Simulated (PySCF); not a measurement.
Gas-phase reaction: AlH₂Cl + H = AlH₃ + Cl

Method: PySCF energies plus ideal-gas RRHO corrections (1 bar). † marks an energy on the PBE0/def2-TZVP geometry and frequencies; other levels use their own. MP2 and CCSD(T) freeze the core. 6-31G* has spherical d functions here. Open shells (unrestricted): H (multiplicity 2), Cl (multiplicity 2, electronic degeneracy 6); the rest are closed-shell singlets. Spin-orbit splitting is ignored; it lowers the true energy and changes the entropy of Cl. B3LYP is the form with VWN-RPA correlation. AlH₂Cl, AlH₃: computed as isolated molecules; such fragments, hydroxides, amides, oligomers or adducts are transient or little studied in the gas. MP2 isn't extrapolated to the basis-set limit; its ΔH°(298 K) is 159.1 kJ in def2-SVP and 173.5 kJ in def2-TZVPP. CCSD(T) isn't extrapolated to the basis-set limit; its ΔH°(298 K) is 132.6 kJ in def2-SVP and 141.9 kJ in def2-TZVPP. The harmonic model lacks anharmonicity and excited electronic states, which grow with temperature; levels with a mode under 35 cm⁻¹ are left out.

| level | ΔE electronic, kJ | ΔH°(298 K), kJ | ΔS°(298 K), J/K | ΔG°(600 K), kJ |
|---|---|---|---|---|
| B3LYP/def2-TZVP† | 125 | 134 | 8 | 131 |
| CCSD(T)/def2-SVP† | 123 | 133 | 8 | 129 |
| HF/6-31G* | 108 | 118 | 8 | 114 |
| HF/def2-TZVP† | 115 | 124 | 8 | 121 |
| M06-2X/def2-TZVP† | 153 | 163 | 8 | 159 |
| MP2/def2-TZVPP† | 164 | 174 | 8 | 170 |
| PBE/def2-SVP | 156 | 165 | 8 | 161 |
| PBE0/def2-SVP† | 149 | 158 | 8 | 155 |
| PBE0/def2-TZVP | 150 | 159 | 8 | 155 |
| r2SCAN/def2-TZVP† | 152 | 162 | 8 | 158 |
| LDA/def2-TZVP† | 176 | 185 | 8 | 181 |
ΔH° is lowest at HF/6-31G* and highest at LDA/def2-TZVP†. No reference value is set beside these.
